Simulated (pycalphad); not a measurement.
# Phase fractions of Fe-45.97Ti (at.%)

CALPHAD calculation (pycalphad, COST 507 light-alloy database (1999)), 1 atm. The data set is of 1999 and partly superseded. Amounts are mole fractions of atoms. Kinetics are ignored, which matters at the lower temperatures.

```csv
T (°C),liquid,LAVES_C14,FETI
1427,1.000,-,-
1352,0.831,0.169,-
1277,-,0.317,0.683
1202,-,0.312,0.688
1127,-,[?],[?]
1052,-,0.301,0.699
977,-,0.295,0.705
902,-,0.289,0.711
827,-,0.284,0.716
752,-,[?],[?]
677,-,0.273,0.727
602,-,0.269,0.731
527,-,0.264,0.736
452,-,0.260,0.740
377,-,0.256,0.744
302,-,0.252,0.748
227,-,0.249,0.751
```

Some entries are withheld; supply them.


- 1127, LAVES_C14: 0.306
- 1127, FETI: 0.694
- 752, LAVES_C14: 0.279
- 752, FETI: 0.721

Database names, with the compositions (at.%) that they take in these runs: LAVES_C14: Fe 63-66 Ti 34-37; FETI: Fe 50 Ti 50.
